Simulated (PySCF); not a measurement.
Gas-phase reaction: 3 SnF2 + Cl2 ⇌ 2 SnF3 + SnCl2

Method: PySCF energies plus ideal-gas RRHO corrections (1 bar). † marks an energy on the PBE0/def2-TZVP geometry and frequencies; other levels use their own. CCSD(T) freezes the core. Open shells (unrestricted): SnF3 (multiplicity 2); the rest are closed-shell singlets. Sn: scalar-relativistic def2 core potential, no spin-orbit coupling. SnF3: computed as isolated molecules; such fragments, hydroxides, amides, oligomers or adducts are transient or little studied in the gas. CCSD(T) isn't extrapolated to the basis-set limit; its ΔH°(298 K) is -61.8 kJ in def2-SVP and -37.7 kJ in def2-TZVPP. The harmonic model lacks anharmonicity and excited electronic states, which grow with temperature; levels with a mode under 35 cm⁻¹ are left out. Soft modes under 120 cm⁻¹ make the harmonic entropy rough for SnCl2.

```tsv
level	ΔE electronic, kJ	ΔH°(298 K), kJ	ΔS°(298 K), J/K	ΔG°(2500 K), kJ
BLYP/def2-TZVP†	5	9	-131	299
CCSD(T)/def2-TZVPP†	-42	-38	-131	253
M06-2X/def2-TZVP†	-94	-90	-131	201
PBE0/def2-QZVP†	-52	-48	-131	243
PBE0/def2-SVP†	-75	-70	-131	220
PBE0/def2-TZVP	-54	-50	-131	241
LDA/def2-TZVP†	-40	-35	-131	255
ωB97X-V/def2-TZVP†	-47	-42	-131	248
```
ΔH° is lowest at M06-2X/def2-TZVP† and highest at BLYP/def2-TZVP†. No reference value is set beside these.
